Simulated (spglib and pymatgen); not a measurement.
## LiMg₅: one structure

This cell was written in a non-standard basis with a shifted origin.

```yaml
crystal:
  lattice:
    - [2.48120, -10.18463, 11.34725]
    - [5.43141, -5.93003, 13.19006]
    - [2.64698, -7.42370, 12.90187]
  atoms:
    - { symbol: Li, position: [0.15012, 0.68010, 0.87417] }
    - { symbol: Mg, position: [0.15012, 0.68010, 0.54197] }
    - { symbol: Mg, position: [0.15012, 0.68010, 0.20637] }
    - { symbol: Mg, position: [0.81679, 0.01343, 0.03783] }
    - { symbol: Mg, position: [0.81679, 0.01343, 0.71051] }
    - { symbol: Mg, position: [0.81679, 0.01343, 0.37417] }
```

**Question.** Determine the space group and list the independent atoms.

**Answer.** Hexagonal, point group -6m2, Pearson symbol hP6; the primitive cell holds 6 atoms. Sites, in one of the equivalent choices of origin:

Space group P-6m2 (No. 187); a = 3.1729 Å, b = 3.1729 Å, c = 15.1187 Å, α = 90.00°, β = 90.00°, γ = 120.00°

```
atom  site  symmetry       x       y       z
----  ----  --------  ------  ------  ------
Li      1e      -6m2  0.6667  0.3333  0.0000
Mg      2g       3m.  0.0000  0.0000  0.1637
Mg      2i       3m.  0.6667  0.3333  0.3322
Mg      1b      -6m2  0.0000  0.0000  0.5000
```

Structure: Materials Project mp-1094588, relaxed with DFT. (spglib and pymatgen; tolerance 0.01 Å.)
